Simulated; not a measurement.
# Sensitivity of a calculation on BN (P6_3mc, 12 atoms in the cell) to its settings

```xyz
12
Lattice="2.6254 0.0000 0.0000 -1.3127 2.2736 0.0000 0.0000 0.0000 12.8826" Properties=species:S:1:pos:R:3 pbc="T T T"
B      0.0000     0.0000     0.0000
B      0.0000     0.0000     6.4413
B      1.3127     0.7579    10.7345
B      0.0000     1.5158     4.2931
B      1.3127     0.7579     2.1450
B      0.0000     1.5158     8.5863
N      0.0000     0.0000    11.2672
N      0.0000     0.0000     4.8258
N      1.3127     0.7579     9.1190
N      0.0000     1.5158     2.6777
N      1.3127     0.7579     0.5346
N      0.0000     1.5158     6.9760
```

Base run A: PBE, PAW files run with an electronic-structure code, self-consistent single point.

Its settings: basis.ecutwfc = 420 eV; kpoints.mp_grid.grid = 7 7 2; hamiltonian.xc = pbe; hamiltonian.pseudopotentials = {kind: paw} (the program's default PAW files); scf.occupations.method = fermi_dirac; scf.occupations.width = 0.1 eV.

The starting cell was generated: these elements placed on a structure prototype, without a prior relaxation; it need not be a known phase or ordering of this composition. Its lattice was rescaled by a random factor within 2.5 % of one. In the base run, with a pressure of about -24 GPa the cell is away from its equilibrium volume at this level. The program's pressure includes its estimate of the finite-basis (Pulay) stress. A gap is left out here, as mesh or smearing make it unsure.

ΔF is the free energy per atom less that of run A. 

Runs D sample the zone with one or two k-points, far too few for so small a cell.

Runs:
- B: scf.occupations.width: 0.1 eV → 0.8 eV
- C: 1 x 1 x 2 supercell, mesh divided to match; kpoints.mp_grid.grid: 7 7 2 → 7 7 1
- D: kpoints.mp_grid.grid: 7 7 2 → 1 1 1
- E: crystal.symmetry.detect: default → false
- F: scf.mixing.algorithm: default (the program chose MSR1) → msr1
- G: scf.mixing.preconditioner: default (the program chose none) → kerker; scf.mixing.q_tf: default → 3

```
run  ΔF (meV/atom)  pressure (GPa)  largest force (eV/Å)  k-points  valence electrons
---  -------------  --------------  --------------------  --------  -----------------
A             0.00          -23.77                 0.196        16                 48
B             -6.3          -23.30                 0.212        16                 48
C             0.00          -23.77                 0.196         8                 96
D           5465.0           76.20                 2.218         1                 48
E             0.00          -23.77                 0.196        50                 48
F             0.00          -23.77                 0.196        16                 48
G             0.00          -23.77                 0.196        16                 48
```

Run B against A: The free energy drops by 6.3 meV/atom, the pressure goes from -23.77 to -23.30 GPa and the largest force goes from 0.196 to 0.212 eV/Å.

Run D against A: The free energy rises by 5.47 eV/atom, the pressure goes from -23.77 to 76.20 GPa and the largest force goes from 0.196 to 2.218 eV/Å.

Keys are those of the program.
